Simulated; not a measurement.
Bond stretch in SMILES CC[O][V](=[O])([O]CC)[O]CC (C6H15O4V), singlet. The V1–O19 bond (V1 also carries O, O, O; O19 carries C) is varied alone, starting from the PBE0/def2-SVP optimised geometry.

Levels of theory: RKS-PBE = unnamed code with restricted PBE/def2-SVP; UKS-PBE = unrestricted PBE/def2-SVP; UKS-B3LYP = unnamed code with unrestricted B3LYP/def2-SVP; UKS-PBE0 = unrestricted PBE0/def2-SVP.

Energies relative to the lowest point of each curve near equilibrium, in kcal/mol; the last columns give the difference from UKS-PBE0:

```
R / Å  RKS-PBE  UKS-PBE  UKS-B3LYP  UKS-PBE0  RKS-PBE − UKS-PBE0  UKS-PBE − UKS-PBE0  UKS-B3LYP − UKS-PBE0
-----  -------  -------  ---------  --------  ------------------  ------------------  --------------------
1.44      61.7     61.7       59.6      55.3                 6.5                 6.5                   4.4
1.55      22.4     22.4       20.9      18.3                 4.0                 4.0                   2.5
1.63       7.9      7.9        6.9       5.5                 2.3                 2.3                   1.4
1.71       1.2      1.2        0.9       0.5                 0.8                 0.8                   0.4
1.75       0.0      0.0        0.0       0.0                 0.0                 0.0                   0.0
1.80       0.0      0.0        0.4       0.9                -0.9                -0.9                  -0.5
1.85       1.2      1.2        2.0       3.0                -1.7                -1.7                  -0.9
1.97       7.7      7.7        9.5      11.3                -3.7                -3.7                  -1.8
2.11      18.3     18.3       21.4      24.0                -5.7                -5.7                  -2.6
2.33      36.7     36.7       41.5      45.1                -8.5                -8.5                  -3.6
2.54      52.9     52.9       58.9      62.3                -9.4                -9.4                  -3.4
2.89      74.5     74.0       75.7      77.6                -3.1                -3.6                  -1.9
3.22      88.9     85.7       83.7      84.5                 4.4                 1.2                  -0.8
3.62     100.6     93.6       88.5      88.3                12.3                 5.3                   0.2
4.33     111.6     99.8       91.4      90.6                21.0                 9.1                   0.8
5.03     116.2    101.9       92.1      91.4                24.8                10.5                   0.8
```

RKS-PBE is furthest from UKS-PBE0 at 5.03 (24.8 kcal/mol, above); its mean absolute difference over the points is 6.8 kcal/mol.

UKS-PBE is furthest from UKS-PBE0 at 5.03 (10.5 kcal/mol, above); its mean absolute difference over the points is 4.6 kcal/mol.

UKS-B3LYP is furthest from UKS-PBE0 at 1.44 (4.4 kcal/mol, above); its mean absolute difference over the points is 1.6 kcal/mol.

The restricted form behind RKS-PBE keeps the bonding electrons paired and can't separate into open-shell fragments. The unrestricted determinant behind UKS-PBE is spin-contaminated at 2.89 to 5.03 Å (<S²> up to 0.9, against 0.00 for a pure singlet). The unrestricted determinant behind UKS-B3LYP, UKS-PBE0 is spin-contaminated at 2.54 to 5.03 Å (<S²> up to 1.0, against 0.00 for a pure singlet).
